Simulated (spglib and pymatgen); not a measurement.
**Ba3(InP2)2: one structure**

Space group C2/c (No. 15); a = 14.1256 Å, b = 10.9476 Å, c = 7.1437 Å, α = γ = 90.00°, β = 90.32°

```
atom  site  symmetry       x       y       z
----  ----  --------  ------  ------  ------
Ba      4e         2  0.0000  0.4009  0.2500
Ba      8f         1  0.1231  0.1292  0.5453
In      8f         1  0.2964  0.1223  0.0847
P       8f         1  0.1585  0.5843  0.0696
P       8f         1  0.1175  0.1753  0.0263
```

Task: Which reflections appear in the electron diffraction pattern down [001]?

Result: one of each Friedel pair, out to 0.37 1/Å (kinematic intensities, thin crystal, no double diffraction; above 0.5 % of the strongest):

| hkl | g (1/Å) | d (Å) | I (%) |
|---|---|---|---|
| 110 | 0.116 | 8.653 | 0.5 |
| 1 -1 0 | 0.116 | 8.653 | 0.5 |
| 200 | 0.142 | 7.063 | 1.0 |
| 310 | 0.231 | 4.325 | 1.8 |
| 3 -1 0 | 0.231 | 4.325 | 1.8 |
| 130 | 0.283 | 3.533 | 7.0 |
| 1 -3 0 | 0.283 | 3.533 | 7.0 |
| 400 | 0.283 | 3.531 | 18 |
| 420 | 0.337 | 2.967 | 1.9 |
| 4 -2 0 | 0.337 | 2.967 | 1.9 |
| 330 | 0.347 | 2.884 | 4.1 |
| 3 -3 0 | 0.347 | 2.884 | 4.1 |
| 040 | 0.365 | 2.737 | 100 |
| 510 | 0.366 | 2.735 | 48 |
| 5 -1 0 | 0.366 | 2.735 | 48 |

Coordinates from mp-19913 of the Materials Project (computed, not measured). (spglib and pymatgen; tolerance 0.01 Å.)
